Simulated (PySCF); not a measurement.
Gas-phase reaction: H3SiNH2 = NH3 + SiH2

Energies from PySCF, thermal terms from the rigid-rotor harmonic-oscillator model, ideal gas at 1 bar. † marks an energy on the PBE0/def2-TZVP geometry and frequencies. MP2 and CCSD(T) freeze the core. All species are closed-shell singlets. H3SiNH2: computed as isolated molecules; such fragments, hydroxides, amides, oligomers or adducts are transient or little studied in the gas. MP2 isn't extrapolated to the basis-set limit; its ΔH°(298 K) is 276.9 kJ in def2-SVP and 286.9 kJ in def2-TZVPP. CCSD(T) isn't extrapolated to the basis-set limit; its ΔH°(298 K) is 254.0 kJ in def2-SVP and 265.4 kJ in def2-TZVPP. The harmonic model lacks anharmonicity and excited electronic states, which grow with temperature; levels with a mode under 35 cm⁻¹ are left out. Internal rotation in H3SiNH2 is treated as a harmonic vibration of one conformer, which makes the entropy rough.

```
level              ΔE electronic, kJ  ΔH°(298 K), kJ  ΔS°(298 K), J/K  ΔG°(2000 K), kJ
-----------------  -----------------  --------------  ---------------  ---------------
BLYP/def2-TZVP†                  252             248              136               -3
CCSD(T)/def2-SVP†                258             254              136                3
M06-2X/def2-TZVP†                282             278              136               27
MP2/def2-TZVPP†                  291             287              136               36
PBE0/def2-QZVP†                  281             276              136               25
```
ΔH° is lowest at BLYP/def2-TZVP† and highest at MP2/def2-TZVPP†. No reference value is set beside these.
